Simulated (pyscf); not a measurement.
PySCF, gas phase, ωB97X-D3(BJ)/def2-SVP geometries.

**Question.** For the elementary gas-phase step HO–GaH–OH (SMILES [OH][GaH][OH]) + HO–SiH₃ (SMILES O[SiH3]) -> HO–Ga(OH)–OH (SMILES [OH][Ga]([OH])[OH]) + SiH₄ (SMILES [SiH4]) (singlet surface; Ga–H, O–Si broken, Ga–O, H–Si formed), what barrier and reaction energy does B3LYP-D3(BJ)/def2-TZVP give, measured from the separated reactants?

**Answer.** ΔE‡ = 13.3 kcal/mol, ΔE = +8.0 kcal/mol. ωB97M-D3(BJ)/def2-TZVP gives 13.1 kcal/mol and +8.5 kcal/mol. Zero-point energy shifts the barrier by +1.5 kcal/mol. It is a four-centre exchange, with an imaginary mode of 229i cm⁻¹. On the reactant side the descent ends in an adduct with a Ga–O contact, 15.5 kcal/mol under the separated species and 24.2 kcal/mol under the saddle at ωB97X-D3(BJ)/def2-TZVP. On the product side the descent ends in a complex, 5.0 kcal/mol under the separated species and 6.5 kcal/mol under the saddle at ωB97X-D3(BJ)/def2-TZVP. What is counted as formed (Ga–O) is already present as a longer contact in the reactant adduct; forming that adduct is a step of its own. At ωB97X-D3(BJ)/def2-TZVP the barrier from the zero used here is 8.7 kcal/mol. One saddle was located; it need not be the lowest between these sides. Elements up to Kr have no core potential and no relativistic terms here.
